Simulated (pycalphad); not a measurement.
All values are pycalphad results on the COST 507 light-alloy database (1999) (1 atm), not direct measurements. These are 1990s assessments: newer ones move some temperatures and phases. Phase fractions are per mole of atoms.

Question: Give the equilibrium state of Al-0.46Zn-13.4Sn (at.%) at 860 K.

Answer: 
```
T = 860.00 K, P = 101325 Pa, N = 1 mol of atoms
G = -37611 J/mol, H = 21653 J/mol, S = 68.91 J/(mol K)  (SER reference)
chemical potentials (J/mol): Al -33570, Zn -77755, Sn -62212
phase             fraction      x(Al)      x(Zn)      x(Sn)
FCC_A1              0.5709     0.9959     0.0020     0.0020
LIQUID              0.4291     0.6824     0.0080     0.3096
```

Question: Give the equilibrium state of Al-0.46Zn-13.4Sn (at.%) at 460 K.

Answer: fcc, fraction 0.865, with 0.52 Zn, <0.01 Sn at.%; bct (Sn), fraction 0.135, with 0.08 Zn, 99.34 Sn at.%.

FCC_A1 is fcc.
